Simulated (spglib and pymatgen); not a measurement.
**V2CrS4 structure problem**

```
V2CrS4
1.0
    6.26091    -1.64495     0.00000
    6.26091     1.64495     0.00000
   -2.48173     0.00000     5.29333
V Cr S
2 1 4
Direct
  0.74111   0.74111   0.68168
  0.25889   0.25889   0.31832
  0.00000   0.00000   0.00000
  0.63949   0.63949   0.98283
  0.36051   0.36051   0.01717
  0.88931   0.88931   0.54809
  0.11069   0.11069   0.45191
```

### Question
Compute the reciprocal basis b1, b2, b3 (a_i·b_j = 2π δ_ij).

### Answer
rows in 1/Å:
```
 0.5018  -1.9098   0.2353
 0.5018   1.9098   0.2353
 0.0000   0.0000   1.1870
```

Zone volume 2.275 Å⁻³.

### Question
How many irreducible k-points remain of a Γ-centred 10×10×6 mesh, with time reversal?

### Answer
172 of 600.

Structure: Materials Project mp-1078077, relaxed with DFT. Worked out with spglib and pymatgen to 0.01 Å.
